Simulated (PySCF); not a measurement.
Level of theory: PBE-D3(BJ)/def2-TZVP // B3LYP-D3(BJ)/def2-SVP (PySCF). All species are isolated molecules in the gas phase. One relaxed conformer stands for a flexible species; it need not be the lowest. Excitations are Tamm–Dancoff values on a coarser integration grid. The basis has no diffuse functions, so Rydberg states are missing or too high.

Reference species (SMILES): `n1c2ccccc2cc(c1F)B` (neutral, multiplicity 1).

```yaml
S1 excitation (TDA): 3.14 eV
brightest of the four lowest singlets (TDA): 4.06 eV
T1 excitation (TDA): 2.64 eV
S1 oscillator strength: 0.000
```

Changed species: `Bc1cc(F)cc2ncccc12`.

Q: Predict the effect on the S1 excitation (TDA), brightest of the four lowest singlets (TDA), T1 excitation (TDA) and S1 oscillator strength.

A: the S1 excitation (TDA) drops by 0.41 eV, to 2.73 eV; the brightest of the four lowest singlets (TDA) decreases by 0.51 eV, to 3.55 eV; the T1 excitation (TDA) drops by 0.06 eV, to 2.58 eV; the S1 oscillator strength is nearly the same.
